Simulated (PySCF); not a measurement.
Gas-phase reaction: 4 B(CH₃)₃ ⇌ 4 BH₃ + 3 C₄H₈ (cis-2-butene)

Energies from PySCF, thermal terms from the rigid-rotor harmonic-oscillator model, ideal gas at 1 bar. † marks an energy on the PBE0/def2-TZVP geometry and frequencies; other levels use their own. All species are closed-shell singlets. B3LYP is the form with VWN-RPA correlation.

B3LYP/def2-TZVP† gives ΔH°(298 K) = 805 kJ.

Problem. What do PBE0/def2-SVP†, PBE/def2-SVP, LDA/def2-TZVP† give?

Solution. PBE0/def2-SVP†: 933 kJ; PBE/def2-SVP: 910 kJ; LDA/def2-TZVP†: 1031 kJ. For scale, ΔH°(298 K) is 805 kJ at this level, 879 kJ at ωB97M-V/def2-TZVP†, and runs from 714 to 1031 kJ over the 18 levels computed.
